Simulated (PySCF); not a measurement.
Gas-phase reaction: N2O + O → 2 NO

Energies from PySCF (xtb for GFN2), thermal terms from the rigid-rotor harmonic-oscillator model, ideal gas at 1 bar. The comparison is the NASA 1993 polynomial table, which mixes measured and estimated data. † marks an energy on the PBE0/def2-TZVP geometry and frequencies; other levels use their own. Open shells (unrestricted): O (multiplicity 3), NO (multiplicity 2); the rest are closed-shell singlets. GFN2 has no spin-polarisation term. Spin-orbit splitting is ignored; it lowers the true energy and changes the entropy of O, NO.

HF/def2-TZVP† gives ΔH°(298 K) = -89.5 kJ.

**Question.** What does GFN2-xTB give, and where does the table lie?

**Answer.** GFN2-xTB: -122.2 kJ. Table: -148.2 kJ.
